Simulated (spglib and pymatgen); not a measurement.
**K(CrS$_{2}$)$_{2}$: one structure**

The cell below is in an arbitrary setting: basis, origin, orientation and order of atoms are not standard.

```cif
data_Cr2KS4
_chemical_formula_sum 'Cr2 K1 S4'
_space_group_name_H-M_alt 'P 1'
_space_group_IT_number 1
_cell_length_a 9.62193
_cell_length_b 10.23298
_cell_length_c 5.87320
_cell_angle_alpha 124.772
_cell_angle_beta 52.661
_cell_angle_gamma 160.100
loop_
_space_group_symop_operation_xyz
  'x, y, z'
loop_
_atom_site_label
_atom_site_type_symbol
_atom_site_fract_x
_atom_site_fract_y
_atom_site_fract_z
_atom_site_occupancy
Cr1 Cr 0.27250 0.15208 0.76819 1
Cr2 Cr 0.77250 0.65208 0.26819 1
K1 K 0.77250 0.15208 0.26819 1
S1 S 0.59768 0.65208 0.10629 1
S2 S 0.94732 0.65208 0.43009 1
S3 S 0.09796 0.15208 0.60491 1
S4 S 0.44704 0.15208 0.93147 1
```

**Question.** Reduce this cell to its standard setting and name the space group.

**Answer.** Monoclinic, point group 2/m, Pearson symbol mP7; the primitive cell holds 7 atoms. Sites, in one of the equivalent choices of origin:

Space group P2/m (No. 10); a = 5.873 Å, b = 3.483 Å, c = 7.650 Å, α = 90.00°, β = 90.28°, γ = 90.00°

| atom | site | symmetry | x | y | z |
|---|---|---|---|---|---|
| K | 1d | 2/m | 0.5000 | 0.0000 | 0.0000 |
| Cr | 1f | 2/m | 0.0000 | 0.5000 | 0.5000 |
| Cr | 1g | 2/m | 0.5000 | 0.0000 | 0.5000 |
| S | 2m | m | 0.1622 | 0.0000 | 0.3255 |
| S | 2n | m | 0.6633 | 0.5000 | 0.3252 |

Coordinates from mp-1238894 of the Materials Project (computed, not measured). (spglib and pymatgen; tolerance 0.01 Å.)
